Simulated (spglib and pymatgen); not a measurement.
# MgGeAs$_{2}$ in I-42d

Space group I-42d (No. 122); a = b = 5.959 Å, c = 11.106 Å, α = β = γ = 90.00°

```
atom  site  symmetry       x       y       z
----  ----  --------  ------  ------  ------
Mg      4a      -4..  0.0000  0.0000  0.0000
Ge      4b      -4..  0.0000  0.0000  0.5000
As      8d       .2.  0.2500  0.2251  0.3750
```

In the conventional cell, repeated periodically, the As atom at (0.2500, 0.2251, 0.3750) of the first cell is removed; no atom relaxes.

Q: Which space group has the crystal after this change?

A: Monoclinic, point group 2 (order 2, from 8), Pearson symbol mP15. Geometry alone; nothing is said of energy. Sites in one of the equivalent settings:

Space group P2 (No. 3); a = b = 5.959 Å, c = 11.106 Å, α = β = γ = 90.00°

```tsv
atom	site	symmetry	x	y	z
Mg	2e	1	0.2500	0.5000	0.1250
Mg	2e	1	0.2500	0.0000	0.3750
Ge	2e	1	0.2500	0.5000	0.6250
Ge	2e	1	0.7500	0.0000	0.1250
As	2e	1	0.0249	0.7500	0.7500
As	2e	1	0.5249	0.2500	0.2500
As	1c	2	0.5000	0.7749	0.0000
As	1d	2	0.5000	0.7251	0.5000
As	1b	2	0.0000	0.2749	0.5000
```

Structure: Materials Project mp-1016200, relaxed with DFT. (spglib and pymatgen; tolerance 0.01 Å.)
